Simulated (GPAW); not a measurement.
# N K-edge XANES of rock-salt (TiN)₁₋ₓ(TaN)ₓ at x = 0.875, part 3 of 3

Aim: the N K edge in rock-salt (TiN)₁₋ₓ(TaN)ₓ at x = 0.875, one member of a composition series.

GPAW 26.7.0; X-ray absorption from dipole matrix elements to empty bands, plane-wave PAW LDA.

So far. Step 5 (Spectrum with XCH, N atom 2): Main maxima below 24 eV (height): 1.7 eV (2.02), 6.2 eV (1.59), 8.5 eV (1.25) and 10.7 eV (1.23). A K edge sees empty p states; the first features are N p mixed into the empty d states of the Ta and Ti neighbours, and the broad ones above probably into the cations' higher empty bands. Step 5 (Spectrum with XCH, N atom 2): The total-energy difference is 402.55 eV.

**7. Spectrum with XCH, Ti atom 13**

The holes are 6.1 Å apart. The excited electron is kept in the cell, where it fills the lowest empty states and screens the hole. After the field has converged, empty bands are computed with the density fixed and the dipole matrix elements are summed.

The absorber has 3 N at 2.14 Å, 2 N at 2.15 Å and 1 N at 2.15 Å (octahedral).

File xas.py:

```python
import numpy as np
from ase import Atoms
from ase.parallel import parprint, paropen
from gpaw import GPAW, PW, FermiDirac, Mixer, MixerDif, setup_paths
from gpaw.test import gen
setup_paths.insert(0, '.')
gen('Ti', name='fch1s', xcname='LDA', corehole=(1, 0, 1), write_xml=True)
from gpaw.mpi import world
world.barrier()

atoms = Atoms('TaNTaNTaNTaNTaNTaNTiNTaN',
    cell=[[0, 4.3275, 4.3275],
     [4.3275, 0, 4.3275],
     [4.3275, 4.3275, 0]],
    scaled_positions=[[0.0218139, 0.9982912, 0.9912863],
     [0.7431393, 0.2445154, 0.2419557],
     [0.996883, 0.0119689, 0.4938896],
     [0.7453658, 0.2411421, 0.7697466],
     [0.9921832, 0.4940344, 0.0247868],
     [0.7376394, 0.7789759, 0.2400233],
     [0.9907619, 0.4950409, 0.4874849],
     [0.7662618, 0.7359227, 0.7491884],
     [0.4884506, 0.9996178, 0.9872599],
     [0.2731291, 0.2409153, 0.2432849],
     [0.4909961, 0.9991787, 0.522963],
     [0.2364815, 0.2829259, 0.7387744],
     [0.495931, 0.5132948, 0.9943344],
     [0.250795, 0.7362226, 0.2645247],
     [0.5239109, 0.4925322, 0.4922942],
     [0.2492263, 0.7390946, 0.7481458]],
    pbc=True)
atoms.calc = calc = GPAW(legacy_gpaw=True, mode=PW(500, force_complex_dtype=True), xc='LDA', setups={12: 'fch1s'},
    kpts={'size': (5, 5, 5), 'gamma': True}, occupations=FermiDirac(0.1),
    charge=-1, mixer=Mixer(0.1, 5, 50), maxiter=150,
    convergence={'density': 0.0001, 'eigenstates': 1e-6}, txt='scf.txt')
energy = atoms.get_potential_energy() + calc.get_reference_energy()
ef = calc.get_fermi_level()
out = dict(energy=energy, fermi=ef, forces=atoms.get_forces().tolist())
parprint(f'all-electron energy {energy:.4f} eV, Fermi level {ef:.4f} eV')
ev = np.array([[calc.get_eigenvalues(k, s) for k in range(len(calc.get_ibz_k_points()))] for s in range(calc.get_number_of_spins())])
out['homo'], out['lumo'], out['counts'] = ev[ev < ef].max(), ev[ev > ef].min(), sorted(set((ev < ef).sum((0, 2)).tolist()))
out['filled'] = (ev[:, 0] < ef).sum(1).tolist()

from ase.units import Ha
from gpaw.xas import dipole_matrix_elements
nb = int(calc.get_number_of_electrons() / 2) + 125
top, nb = nb, nb + 8 + nb // 12
nscf = calc.fixed_density(kpts={'size': (6, 6, 6), 'gamma': True}, nbands=nb,
    convergence={'bands': top, 'eigenstates': 5e-3}, maxiter=60, txt='nscf.txt')
cell = atoms.cell.array
ops = [cell.T @ U.T @ np.linalg.inv(cell.T) for U in nscf.wfs.kd.symmetry.op_scc]
E = np.arange(-6, 30, 0.1)
fwhm = np.interp(E, [4, 25], [0.94, 3.5])
Y, X, zero, highest = 0, 0, 1e9, 1e9
for spin in range(nscf.get_number_of_spins()):
    wfs = nscf.wfs
    mine = wfs.bd.get_slice()  # this rank's bands
    A = dipole_matrix_elements(wfs.setups[12])
    eps = np.zeros((wfs.kd.nibzkpts, nb))
    d = np.zeros((3, A.shape[1], wfs.kd.nibzkpts, nb), complex)
    for kpt in wfs.kpt_u:
        if kpt.s == spin and 12 in kpt.P_ani:
            eps[kpt.k, mine] = kpt.eps_n * Ha
            d[:, :, kpt.k, mine] = (kpt.weight * wfs.nspins / 2) ** 0.5 * np.inner(A, kpt.P_ani[12])
    world.sum(eps)
    world.sum(d)
    T = np.einsum('amkn,bmkn->abkn', d, d.conj()).real
    T = sum(np.einsum('ai,ijkn,bj->abkn', R, T, R) for R in ops) / len(ops)
    empty = eps > ef
    zero, highest = min(zero, eps[empty].min()), min(highest, eps[:, top - 1].min())
    lines = [(eps, T, empty)] if spin == 0 else lines + [(eps, T, empty)]
for eps, T, empty in lines:
    f = np.einsum('aakn->akn', T).reshape(3, -1)
    x = eps.ravel() - zero
    w = np.interp(x, E, fwhm) / 2.35482
    g = np.exp(-0.5 * ((E[:, None] - x) / w) ** 2) / (w * (2 * np.pi) ** 0.5)
    Y = Y + (f * empty.ravel()) @ g.T
    X = X + (f * ~empty.ravel()) @ g.T
out.update(E=E.round(2).tolist(), xas=Y.tolist(), xes=X.tolist(), zero=zero, valid=highest - zero, nk=len(eps), nb=nb)
for i in range(0, len(E), 10):
    parprint(f'{E[i]:7.2f}', *(f'{v:10.3e}' for v in Y[:, i]))
import json
with paropen('out.json', 'w') as f:
    json.dump(out, f)
```

On the command line:

```bash
OMP_NUM_THREADS=1 mpirun -n 4 gpaw python xas.py
```

Numbers of over 12 decimals in the logs are rounded to 6 here.

Output:

```text
Input parameters:
  charge: -1
  convergence: {density: 0.0001,
                eigenstates: 1e-06}
  kpts: {gamma: True,
         size: (5, 5, 5)}
  maxiter: 150
  mixer: {backend: pulay,
          beta: 0.1,
          method: separate,
          nmaxold: 5,
          weight: 50}
  mode: {ecut: 500.0,
         force_complex_dtype: True,
         name: pw}
  occupations: {fixmagmom: False,
[...]
*d    :     0.333350
--------------------------------

Diagonalizing with gridspacing h=0.050

state   all-electron     PAW
-------------------------------
3s:      -2.983269    -2.983558
3p:      -2.108060    -2.108705
3d:      -0.666650    -0.667242
*f:                   -0.026873
-------------------------------
all-electron energy -2997599.8680 eV, Fermi level 15.0862 eV
[...]
28.00  4.045e-07  4.107e-07  4.085e-07
  29.00  4.117e-07  4.234e-07  4.154e-07
[key lines of the parts left out:]
Converged after 23 iterations.
Dipole moment: (-0.809258, 0.166758, -1.253873) |e|*Ang
Free energy:   -185.127602
Fermi level: 15.08619
```

Run time: 11 min. Hardware: 4 MPI ranks of Arm Neoverse V2, shared host; peak memory 1.1 GiB.

The Ti K spectrum, Ti atom 13, excited-electron core hole (neutral cell) (energy from the lowest empty level; intensity scaled to a mean of 1 over the first 20 eV):

```csv
E (eV),intensity
-2.00,0.00
-1.25,0.00
-0.50,0.00
0.25,0.03
1.00,0.07
1.75,0.11
2.50,0.11
3.25,0.11
4.00,0.38
4.75,0.75
5.50,0.73
6.25,0.47
7.00,0.38
7.75,0.47
8.50,0.61
9.25,0.73
10.00,0.88
10.75,1.03
11.50,1.13
12.25,1.41
13.00,1.96
13.75,2.41
14.50,2.56
15.25,2.50
16.00,2.24
16.75,1.74
17.50,1.21
18.25,0.92
19.00,0.88
19.75,0.94
20.50,0.99
21.25,1.00
22.00,1.00
22.75,1.03
23.50,1.08
24.25,1.11
25.00,1.09
25.75,1.01
26.50,0.93
27.25,0.86
28.00,0.83
28.75,0.84
29.50,0.88
```

Main maxima below 29 eV (height): 5.1 eV (0.79), 14.6 eV (2.56) and 24.3 eV (1.11). A K edge sees empty p states. The first eV above the zero hold little dipole weight, as the lowest empty bands are of d character; the main edge, of 4p character, rises through 0.6 near 8 eV above the zero.

The total-energy difference is 4970.56 eV. One term is added: -22.68 eV, since the hole is spin-paired here and a spin-polarised one costs that much less in the free atom (computed apart). The photon energy is then 4947.88 eV. The tabulated edge of the element is 4966 eV. The functional leaves an error in such absolute values: in the free atom LDA prices this hole 13.2 eV below PBE (computed apart), and PBE is itself good to a few eV.

**8. What came out**

```
absorber and edge                               : N K, atom 2 of the ground-state input (counted from 1)
surroundings                                    : 1 Ti at 2.15 Å, 3 Ta at 2.16 Å, 1 Ta at 2.17 Å and 1 Ta at 2.19 Å (octahedral)
highest intensity below 16 eV                   : 1.7 eV above the zero, height 2.02
photon energy of the zero, with the added terms : 394.8 eV (raw 402.6 eV; LDA puts this hole about 4 eV below PBE, itself good to a few eV)
```

The N K edge of atom 2, with 1 Ti at 2.15 Å, 3 Ta at 2.16 Å, 1 Ta at 2.17 Å and 1 Ta at 2.19 Å (octahedral), has its highest intensity of the first 16 eV at 1.7 eV above the zero, near 396 eV in photon energy (LDA puts this hole about 4 eV below PBE, itself good to a few eV), 2.0 times the mean level of the first 20 eV (Gaussian full width 0.9 eV up to 4 eV, rising linearly to 3.5 eV at 25 eV). At the N K edge of atom 2 polarisation matters most near 6.9 eV, where the curves differ by 1.4 on this scale. The holes are only 6.1 Å apart, so the shape is probably not converged with cell size; no larger cell was run here. Lifetime broadening is put in by hand, and intensities beyond about 20 eV depend on it and on the partial waves; weight that the partial waves miss at high energy is lost.

[Banner, clock and machine lines of the logs are left out without a mark of their own.]

[Logs are printed without paths, hosts, clocks, repeated set-up lines and the standing remarks that a program may print on its own settings, such as how far it seeks lower states.]

[Hosts, paths, dates, database ids (printed as entryN), source tags and the programs' standing remarks are cut or masked in the printed files.]

[Lists of maxima count a maximum above −3 eV only where it reaches 4 % of the highest in the window and stands out from its surroundings by 2 % of it (1.5 % where it reaches 55 %); shoulders and weaker maxima are passed over, and of the rest the first, up to two pre-edge ones and the few strongest are named.]
